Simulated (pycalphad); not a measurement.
Source of the numbers: pycalphad with the COST 507 light-alloy database (1999); pressure 1 atm. These are 1990s assessments: newer ones move some temperatures and phases. Diffusion is slow at the low end, where real alloys seldom reach equilibrium.

Molar enthalpy of Mg-7.977Cu-0.2216Al (wt.%) in equilibrium (SER reference):

```
T (K)  H (kJ/mol)                   phases
-----  ----------  -----------------------
1050        29.74                   liquid
1000        28.03                   liquid
950         26.32                   liquid
925         25.47                   liquid
900         24.63                   liquid
850         18.02             hcp + liquid
800         15.23             hcp + liquid
750         11.45  hcp + CUMG2 + LAVES_C15
725         10.70  hcp + CUMG2 + LAVES_C15
700          9.96  hcp + CUMG2 + LAVES_C15
650          8.50  hcp + CUMG2 + LAVES_C15
600          7.07  hcp + CUMG2 + LAVES_C15
550          5.67  hcp + CUMG2 + LAVES_C15
500          4.30  hcp + CUMG2 + LAVES_C15
450          2.96  hcp + CUMG2 + LAVES_C15
400          1.64  hcp + CUMG2 + LAVES_C15
350          0.35  hcp + CUMG2 + LAVES_C15
```

Cooling from 900 K to 750 K, across the freezing range, releases 13.2 kJ/mol, or 515 J/g. The slope is 34 J/(mol K) in the liquid and 30 J/(mol K) just below the solidus, where it includes any heat of precipitation. Liquidus 895 K, solidus 754 K. Changes were sought between steps of 25 K, so a narrower field can be missed.

Database names, with the compositions (at.%) that they take in these runs: CUMG2: Mg 67 Cu 33; LAVES_C15: Cu 45-47 Mg 33 Al 19-22.
